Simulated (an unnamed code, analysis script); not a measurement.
**EuAg4Sb2: anisotropy, cost against accuracy**

Aim: the energy of EuAg4Sb2 against the direction of its moments, and how it hangs on mesh and method.

Method: PBEsol with U = 6 eV on Eu f (ortho-atomic projectors), PAW set soft_1 (files made for PBE), in the unnamed code.

**Measured values to reproduce.**

For EuAg4Sb2, trigonal CaCu4P2-type (flux-grown single crystal, field up to 4 T, 2 K), “Large magnetoresistance and first-order phase transition in antiferromagnetic single-crystalline EuAg4Sb2” (2024, arxiv:2406.18252) gives, by VSM magnetisation: moment (saturation moment per Eu, H parallel c) 6.9 μB [field-polarised saturation moment, not the zero-field ordered moment].

Report form: the programs' logs are mostly left out.

### Step 1. Starting point

The structure is trigonal, space group R-3m (No. 166). Conventional cell: a = 4.724 Å, b = 4.724 Å, c = 24.689 Å, α = 90.00°, β = 90.00°, γ = 120.00°. Nearest to Eu lie 6 Sb at 3.32 Å and 8 Ag at 3.50 to 3.69 Å. Nearest to Ag lie 4 Sb at 2.82 to 3.16 Å and 9 Ag at 2.91 to 3.53 Å and 1 Eu at 3.50 Å. Ag has 3 Sb at 2.79 Å and 7 Ag at 2.91 to 3.53 Å and 3 Eu at 3.69 Å nearest. Nearest to Sb lie 7 Ag at 2.79 to 3.16 Å and 3 Eu at 3.32 Å. Farther neighbours are not listed.

### Step 2. The collinear state

First a free collinear run, to see which state the typed moments lead to.

Input file input.yaml:

```yaml
crystal:
  lattice:
    - [2.36195, 1.3636724683, 8.2296666667]
    - [-2.36195, 1.3636724683, 8.2296666667]
    - [0.0, -2.7273449366, 8.2296666667]
  atoms:
    - { symbol: Eu, position: [0.0, 0.0, 0.0], spin: 7.0 }
    - { symbol: Ag, position: [0.14196, 0.14196, 0.14196] }
    - { symbol: Ag, position: [0.85804, 0.85804, 0.85804] }
    - { symbol: Ag, position: [0.43411, 0.43411, 0.43411] }
    - { symbol: Ag, position: [0.56589, 0.56589, 0.56589] }
    - { symbol: Sb, position: [0.25634, 0.25634, 0.25634] }
    - { symbol: Sb, position: [0.74366, 0.74366, 0.74366] }
magnetization:
  spin_polarized: true
kpoints:
  mp_grid: { grid: [8, 8, 8] }
hamiltonian:
  xc: pbesol
  hubbard:
    projectors: ortho-atomic
    sites: [{ species: Eu, l: f, u_eff: 6.0 }]
  pseudopotentials: { kind: paw, paw: { folder: soft_1 }, xc_functional: pbe }
scf:
  occupations: { method: fermi_dirac, width: 0.05 }
  max_iter: 120
  convergence: { dr2_threshold: 1.0e-08 }
output:
  write_density: true
  write_potential: true
  elf: true
  volumetric_format: npy
```

The run is started by

```
$ dft run input.yaml --threads 2 --pin off --max-ram 5632MiB --backend cpu --events-out ev --progress --plain --runs-dir out
```

The job ended after 2.6 min (2 threads of Arm Neoverse V1, shared host; peak memory 1.4 GiB).

Spin moment in the atom's sphere by atom:

| atom | spin moment in the atom's sphere (μB) |
| --- | --- |
| Eu1 | 6.94 |
| Ag2 | 0.00 |
| Ag3 | 0.00 |
| Ag4 | -0.01 |
| Ag5 | -0.01 |
| Sb6 | -0.02 |
| Sb7 | -0.02 |

Tables count atoms from 1; parts of the log count from 0.

The run ends ferromagnetic, with a net moment of 7.06 μB a cell. With one Eu atom carrying the moment, parallel order of its images is forced by the cell, not found.

Spin density in the ac plane of the conventional cell at fractional y = 0.000, with atoms of Eu and Ag and Sb within 0.2 Å of it.

Values in units of 1e0 e/Å³, 24 rows by 14 columns, each cell a mean:
```
4.3 1.7 0.2 0.0 0.0 0.0 0.0 0.0 0.0 0.0 0.0 0.1 0.7 3.1
0.0 0.0 0.0 0.0 0.0 0.0 0.0 0.0 0.0 0.0 0.0 0.0 0.0 0.0
0.0 0.0 0.0 0.0 0.0 0.0 0.0 0.0 0.0 0.0 0.0 0.0 0.0 0.0
0.0 0.0 0.0 0.0 0.0 0.0 0.0 0.0 0.0 0.0 0.0 0.0 0.0 0.0
0.0 0.0 0.0 0.0 0.0 0.0 0.0 0.0 0.0 0.0 0.0 0.0 0.0 0.0
0.0 0.0 0.0 0.0 0.0 0.0 0.0 0.0 0.0 0.0 0.0 0.0 0.0 0.0
0.0 0.0 0.0 0.0 0.0 0.0 0.0 0.0 0.0 0.0 0.0 0.0 0.0 0.0
0.0 0.0 0.0 0.0 0.0 0.0 0.0 0.0 0.0 0.0 0.0 0.0 0.0 0.0
0.0 0.0 0.0 0.0 0.0 0.0 0.0 0.0 0.0 0.0 0.0 0.0 0.0 0.0
0.0 0.0 0.0 0.0 0.0 0.0 0.0 0.0 0.0 0.0 0.0 0.0 0.0 0.0
0.0 0.0 0.0 0.0 0.0 0.0 0.0 0.0 0.0 0.0 0.0 0.0 0.0 0.0
0.0 0.0 0.0 0.0 0.0 0.0 0.0 0.0 0.0 0.0 0.0 0.0 0.0 0.0
0.0 0.0 0.0 0.0 0.0 0.0 0.0 0.0 0.0 0.0 0.0 0.0 0.0 0.0
0.0 0.0 0.0 0.0 0.0 0.0 0.0 0.0 0.0 0.0 0.0 0.0 0.0 0.0
0.0 0.0 0.0 0.0 0.0 0.0 0.0 0.0 0.0 0.0 0.0 0.0 0.0 0.0
0.0 0.0 0.0 0.0 0.0 0.0 0.0 0.0 0.0 0.0 0.0 0.0 0.0 0.0
0.0 0.0 0.0 0.0 0.0 0.0 0.0 0.0 0.0 0.0 0.0 0.0 0.0 0.0
0.0 0.0 0.0 0.0 0.0 0.0 0.0 0.0 0.0 0.0 0.0 0.0 0.0 0.0
0.0 0.0 0.0 0.0 0.0 0.0 0.0 0.0 0.0 0.0 0.0 0.0 0.0 0.0
0.0 0.0 0.0 0.0 0.0 0.0 0.0 0.0 0.0 0.0 0.0 0.0 0.0 0.0
0.0 0.0 0.0 0.0 0.0 0.0 0.0 0.0 0.0 0.0 0.0 0.0 0.0 0.0
0.0 0.0 0.0 0.0 0.0 0.0 0.0 0.0 0.0 0.0 0.0 0.0 0.0 0.0
0.0 0.0 0.0 0.0 0.0 0.0 0.0 0.0 0.0 0.0 0.0 0.0 0.0 0.0
6.9 2.7 0.4 0.0 0.0 0.0 0.0 0.0 0.0 0.0 0.0 0.1 1.1 5.0
```
Columns run along a (4.7 Å), rows up along c (24.7 Å), edges of the conventional cell, whose origin can differ from the input's. Atoms in or near the plane, at fractional coordinates: Eu at (0.00, 0.00), Ag at (0.00, 0.14), Ag at (0.00, 0.86), Ag at (0.00, 0.43), Ag at (0.00, 0.57), Sb at (0.00, 0.26), Sb at (0.00, 0.74).

Valence density in the ac plane of the conventional cell at fractional y = 0.000, with atoms of Eu and Ag and Sb within 0.2 Å of it. It is the smooth field of the valence electrons, not physical close to the nuclei.

Values in e/Å³, 24 rows by 14 columns, each cell a mean:
```
 6  3  1  0  0  0  0  0  0  0  0  1  2  5
 0  0  0  0  0  0  0  0  0  0  0  0  0  0
 3  2  1  0  0  0  0  0  0  0  0  0  1  3
15  8  2  0  0  0  0  0  0  0  0  1  4 12
 1  1  0  0  0  0  0  0  0  0  0  0  0  1
 6  3  1  0  0  0  0  0  0  0  0  0  2  4
 7  4  1  0  0  0  0  0  0  0  0  1  2  6
 0  0  0  0  0  0  0  0  0  0  0  0  0  0
 0  0  0  0  0  0  0  0  0  0  0  0  0  0
 3  2  1  0  0  0  0  0  0  0  0  0  1  3
15  8  2  0  0  0  0  0  0  0  0  1  4 12
 1  0  0  0  0  0  0  0  0  0  0  0  0  1
 2  1  0  0  0  0  0  0  0  0  0  0  1  1
16  8  2  0  0  0  0  0  0  0  0  1  5 13
 2  1  0  0  0  0  0  0  0  0  0  0  1  1
 0  0  0  0  0  0  0  0  0  0  0  0  0  0
 0  0  0  0  0  0  0  0  0  0  0  0  0  0
10  5  1  0  0  0  0  0  0  0  0  1  3  8
 3  2  1  0  0  0  0  0  0  0  0  0  1  3
 2  1  0  0  0  0  0  0  0  0  0  0  1  1
16  8  2  0  0  0  0  0  0  0  0  1  5 13
 2  1  0  0  0  0  0  0  0  0  0  0  1  1
 0  0  0  0  0  0  0  0  0  0  0  0  0  0
 9  4  1  0  0  0  0  0  0  0  0  1  3  7
```
Columns run along a (4.7 Å), rows up along c (24.7 Å), edges of the conventional cell, whose origin can differ from the input's. Atoms in or near the plane, at fractional coordinates: Eu at (0.00, 0.00), Ag at (0.00, 0.14), Ag at (0.00, 0.86), Ag at (0.00, 0.43), Ag at (0.00, 0.57), Sb at (0.00, 0.26), Sb at (0.00, 0.74).

ELF in the ac plane of the conventional cell at fractional y = 0.000, with atoms of Eu and Ag and Sb within 0.2 Å of it. It is the smooth field of the valence electrons, not physical close to the nuclei.

Ten even steps from '_' (0.07) to '@' (0.67), each cell a mean:
```
##%%##--__::--==--....++%%%%
......::==++******++--..__..
++==::::::----------::::--==
@@##==::..............--**%%
==----::............::::--==
..::==++==::....::--++++--::
..::++##**--....::==##**==::
####**--..__________::++**##
....______........______....
++==::::==++******++--::--==
@@##==::::----------::--**%%
::::......................::
----....................::--
@@##==::--========--::--**@@
----::::==++****++==--::::--
......__________________....
######==..__________--**####
__..==##**--....::==##**--..
::--++++==::....::--++++==--
==----::..............::--==
@@##++::..............--**%%
----::::------------::::::--
::......--++******==::....::
**@@%%--__..::--::__..**@@##
```
Columns run along a (4.7 Å), rows up along c (24.7 Å), edges of the conventional cell, whose origin can differ from the input's. Atoms in or near the plane, at fractional coordinates: Eu at (0.00, 0.00), Ag at (0.00, 0.14), Ag at (0.00, 0.86), Ag at (0.00, 0.43), Ag at (0.00, 0.57), Sb at (0.00, 0.26), Sb at (0.00, 0.74).

### Step 3. The same state on a denser mesh

Levels at the Fermi energy are partly filled, so moments and energy differences can hang on the k-mesh, and the state is solved again on a denser one.

input.yaml, the sections that differ from step 2:

```yaml
crystal:
  lattice:
    - [2.36195, 1.3636724683, 8.2296666667]
    - [-2.36195, 1.3636724683, 8.2296666667]
    - [0.0, -2.7273449366, 8.2296666667]
  atoms:
    - { symbol: Eu, position: [0.0, 0.0, 0.0], spin: 6.94 }
    - { symbol: Ag, position: [0.14196, 0.14196, 0.14196] }
    - { symbol: Ag, position: [0.85804, 0.85804, 0.85804] }
    - { symbol: Ag, position: [0.43411, 0.43411, 0.43411] }
    - { symbol: Ag, position: [0.56589, 0.56589, 0.56589] }
    - { symbol: Sb, position: [0.25634, 0.25634, 0.25634] }
    - { symbol: Sb, position: [0.74366, 0.74366, 0.74366] }
kpoints:
  mp_grid: { grid: [10, 10, 10] }
basis:
  ecutwfc: 420.0
checkpoint:
  read: start
  write: ck
  compress: false
  write_wavefunctions: false
  write_every: 100000
# magnetization, hamiltonian, scf: as in step 2
# output: removed
```

The run is started by

```
$ dft run input.yaml --threads 4 --pin off --max-ram 11264MiB --backend cpu --events-out ev --progress --plain --runs-dir out
```

The job ended after 47 s (4 threads; peak memory 2.3 GiB; 3.1 min of CPU time).

Spin moment in the atom's sphere by atom:

| atom | spin moment in the atom's sphere (μB) |
| --- | --- |
| Eu1 | 6.94 |
| Ag2 | 0.00 |
| Ag3 | 0.00 |
| Ag4 | -0.01 |
| Ag5 | -0.01 |
| Sb6 | -0.02 |
| Sb7 | -0.02 |

The run ends ferromagnetic, with a net moment of 7.03 μB a cell, against 7.06 μB on the first mesh.

### Step 4. Moments along [001], mesh 7×7×7

Spin–orbit coupling ties the moments to the lattice. One self-consistent run is made for each direction, alike in all else, and the energies are subtracted.

Input file input.yaml:

```yaml
crystal:
  lattice:
    - [2.36195, 1.3636724683, 8.2296666667]
    - [-2.36195, 1.3636724683, 8.2296666667]
    - [0.0, -2.7273449366, 8.2296666667]
  atoms:
    - { symbol: Eu, position: [0.0, 0.0, 0.0], spin: 6.94, spin_axis: [0.0, 0.0, 1.0] }
    - { symbol: Ag, position: [0.14196, 0.14196, 0.14196] }
    - { symbol: Ag, position: [0.85804, 0.85804, 0.85804] }
    - { symbol: Ag, position: [0.43411, 0.43411, 0.43411] }
    - { symbol: Ag, position: [0.56589, 0.56589, 0.56589] }
    - { symbol: Sb, position: [0.25634, 0.25634, 0.25634] }
    - { symbol: Sb, position: [0.74366, 0.74366, 0.74366] }
kpoints:
  mp_grid: { grid: [7, 7, 7] }
hamiltonian:
  xc: pbesol
  hubbard:
    projectors: ortho-atomic
    sites: [{ species: Eu, l: f, u_eff: 6.0 }]
  pseudopotentials: { kind: paw_fr, paw: { folder: soft_1 }, xc_functional: pbe }
scf:
  occupations: { method: fermi_dirac, width: 0.05 }
  max_iter: 120
  convergence: { dr2_threshold: 1.0e-08 }
basis:
  ecutwfc: 420.0
magnetization:
  noncollinear: true
  spin_orbit: true
output:
  hubbard: { sites: [{ species: Ag, l: d }, { species: Eu, l: f }] }
  write_density: true
  write_potential: true
  elf: true
  volumetric_format: npy
```

The run is started by

```
$ dft run input.yaml --threads 2 --pin off --max-ram 5632MiB --backend cpu --events-out ev --progress --plain --runs-dir out
```

Wall time 8.9 min (2 threads); peak memory 3 GiB; 18 min of CPU time.

It ends ferromagnetic, with 6.90 μB on the largest site. The orbital moment of Eu no. 1 has a size of 0.0078 μB.

Orbital moment of the d or f shell by atom:

| atom | x (μB) | y (μB) | z (μB) | size |
| --- | --- | --- | --- | --- |
| Eu1 | 0.0000 | 0.0000 | 0.0078 | 0.0078 |
| Ag2 | 0.0000 | 0.0000 | -0.0002 | 0.0002 |
| Ag3 | 0.0000 | 0.0000 | -0.0002 | 0.0002 |
| Ag4 | 0.0000 | 0.0000 | -0.0003 | 0.0003 |
| Ag5 | 0.0000 | 0.0000 | -0.0003 | 0.0003 |

### Step 5. Moments along [100], mesh 7×7×7

input.yaml: that of step 4 with these lines changed.

```diff
@@ -6,3 +6,3 @@
   atoms:
-    - { symbol: Eu, position: [0.0, 0.0, 0.0], spin: 6.94, spin_axis: [0.0, 0.0, 1.0] }
+    - { symbol: Eu, position: [0.0, 0.0, 0.0], spin: 6.94, spin_axis: [1.0, 0.0, 0.0] }
     - { symbol: Ag, position: [0.14196, 0.14196, 0.14196] }
@@ -32,5 +32 @@
   hubbard: { sites: [{ species: Ag, l: d }, { species: Eu, l: f }] }
-  write_density: true
-  write_potential: true
-  elf: true
-  volumetric_format: npy
```

Run time: 20 min. Hardware: 2 threads; peak memory 5 GiB; 40 min of CPU time.

It ends ferromagnetic, with 6.90 μB on the largest site. The orbital moment of Eu no. 1 has a size of 0.0081 μB.

### Step 6. Moments along [120], mesh 7×7×7

input.yaml: that of step 5 with these lines changed.

```diff
@@ -6,3 +6,3 @@
   atoms:
-    - { symbol: Eu, position: [0.0, 0.0, 0.0], spin: 6.94, spin_axis: [1.0, 0.0, 0.0] }
+    - { symbol: Eu, position: [0.0, 0.0, 0.0], spin: 6.94, spin_axis: [0.0, 1.0, 0.0] }
     - { symbol: Ag, position: [0.14196, 0.14196, 0.14196] }
```

The job ended after 19 min (2 threads; peak memory 5 GiB; 39 min of CPU time).

It ends ferromagnetic, with 6.90 μB on the largest site. The orbital moment of Eu no. 1 has a size of 0.0081 μB.

### Step 7. Moments along [001], mesh 10×10×10

The anisotropy is a small difference of large sums over k, so the mesh is changed to 10×10×10.

input.yaml: that of step 6 with these lines changed.

```diff
@@ -6,3 +6,3 @@
   atoms:
-    - { symbol: Eu, position: [0.0, 0.0, 0.0], spin: 6.94, spin_axis: [0.0, 1.0, 0.0] }
+    - { symbol: Eu, position: [0.0, 0.0, 0.0], spin: 6.94, spin_axis: [0.0, 0.0, 1.0] }
     - { symbol: Ag, position: [0.14196, 0.14196, 0.14196] }
@@ -14,3 +14,3 @@
 kpoints:
-  mp_grid: { grid: [7, 7, 7] }
+  mp_grid: { grid: [10, 10, 10] }
 hamiltonian:
```

The run is started by

```
$ dft run input.yaml --threads 4 --pin off --max-ram 11264MiB --backend cpu --events-out ev --progress --plain --runs-dir out
```

Run time: 12 min. Hardware: 4 threads; peak memory 6.5 GiB; 46 min of CPU time.

It ends ferromagnetic, with 6.90 μB on the largest site. The orbital moment of Eu no. 1 has a size of 0.0080 μB.

### Step 8. Moments along [120], mesh 10×10×10

input.yaml: that of step 7 with these lines changed.

```diff
@@ -6,3 +6,3 @@
   atoms:
-    - { symbol: Eu, position: [0.0, 0.0, 0.0], spin: 6.94, spin_axis: [0.0, 0.0, 1.0] }
+    - { symbol: Eu, position: [0.0, 0.0, 0.0], spin: 6.94, spin_axis: [0.0, 1.0, 0.0] }
     - { symbol: Ag, position: [0.14196, 0.14196, 0.14196] }
```

Run time: 27 min. Hardware: 4 threads; peak memory 11 GiB.

The run was cut off at the time left to it in the session, and no result is taken from it.

The spin–orbit runs not shown (2) differ from those above in the direction alone.

### Step 9. Side runs that gave no result

| changed | outcome |
| --- | --- |
| none (memory cap of the command) | refused or stopped by the program |

### Step 10. The ladder

Directions (Cartesian, up to a sign that does not matter): [001] = (0, 0, 1); [100] = (1, 0, 0); [120] = (0, 1, 0); 45 degrees from [001] = (0.707, 0, 0.707).

Energies by direction:

| method | basis | mesh | smearing (eV) | E [001] (meV/cell) | E [100] (meV/cell) | E [120] (meV/cell) | E 45 degrees from [001] (meV/cell) | cost of the runs that converged (core minutes) |
| --- | --- | --- | --- | --- | --- | --- | --- | --- |
| self-consistent | PAW set soft_1 | 7x7x7 | 0.05 | 0 | 0.0559 | 0.0559 | 0.0275 | 164.8 |
| self-consistent | PAW set soft_1 | 10x10x10 | 0.05 | 0 | -0.0971 | - | - | 162.6 |

Atoms are numbered from 1 in the order of the input (the log counts from 0); those that repeat these sizes, with either sign, are left out. Spin and orbital moments of the d and f shells:

| method | basis | mesh | direction | atom | shell spin along it (μB) | orbital moment along it (μB) |
| --- | --- | --- | --- | --- | --- | --- |
| self-consistent | PAW set soft_1 | 7x7x7 | [001] | Eu no. 1 | 6.908 | 0.0078 |
| self-consistent | PAW set soft_1 | 7x7x7 | [100] | Eu no. 1 | 6.908 | 0.0081 |
| self-consistent | PAW set soft_1 | 7x7x7 | [120] | Eu no. 1 | 6.908 | 0.0081 |
| self-consistent | PAW set soft_1 | 7x7x7 | 45 degrees from [001] | Eu no. 1 | 6.908 | 0.0079 |
| self-consistent | PAW set soft_1 | 10x10x10 | [001] | Eu no. 1 | 6.908 | 0.008 |
| self-consistent | PAW set soft_1 | 10x10x10 | [100] | Eu no. 1 | 6.908 | 0.0078 |

### Step 11. Results

```
easy direction among those tried, spin–orbit part        : not resolved
lowest direction with point dipoles added                : [100] and [120]
hardest less easiest direction, mesh 7x7x7               : 0.0559 meV a cell of 7 atoms
orbital moment of Eu no. 1 along its axis, moments [001] : 0.0078 μB
```

In words: The easy direction is not settled; the one level with all directions favours [001], by 0.0559 meV a cell against the hardest one tried, on the mesh 7x7x7. With dipole terms, estimated below, «[100]» and «[120]» becomes the lowest. On Eu no. 1 the orbital moment's part along the typed axis, for moments [001], is parallel to the spin, 0.11 % of it. The computed spin is that inside the atom's sphere, and the spin state or order of the run can differ from the sample's. Where the measured value is a saturation moment an atom, the cell's net moment is the closer match: 7.03 μB a magnetic atom. Under a U each direction can settle in its own orbital filling, and a small difference of fillings would enter these energies unseen. Magnetic dipole terms are not in these energies. Point dipoles of the size of the site spins, for a spherical sample, add -0.100 meV for «[100]», -0.100 meV for «[120]» and -0.050 meV for «45 degrees from [001]» against «[001]», which makes «[100]» and «[120]» the lowest. All of this holds for the ferromagnetic order, the only one run; whether the real compound orders so is not tested. Energies are free energies at a smearing of 0.05 eV, and with partly filled levels differences shift, at times strongly, as the smearing goes to zero.

Comparison with the measured values:

| quantity | measured | spin moment (collinear run) | spin plus orbital moment (spin–orbit run) |
| --- | --- | --- | --- |
| moment (Eu) (μB) | 6.9 | 6.94 (+0.6 %) | 6.90 (+0.1 %) |

Measured values from arxiv:2406.18252 (2024).

Verdict: For the moment, of the levels listed nearest comes spin plus orbital moment (spin–orbit run) (+0.1 %) and farthest spin moment (collinear run) (+0.6 %). No cell relaxation is part of this session.

[Logs and program files are shortened in this print: banners, set-up blocks, solver, clock and traceback lines can be left out without a mark of their own.]

[Logs are printed without paths, hosts, clocks, repeated set-up lines and the standing remarks that a program may print on its own settings, such as how far it seeks lower states.]

[Hosts, paths, dates, database ids (printed as entryN), source tags and the programs' standing remarks are cut or masked in the printed files.]
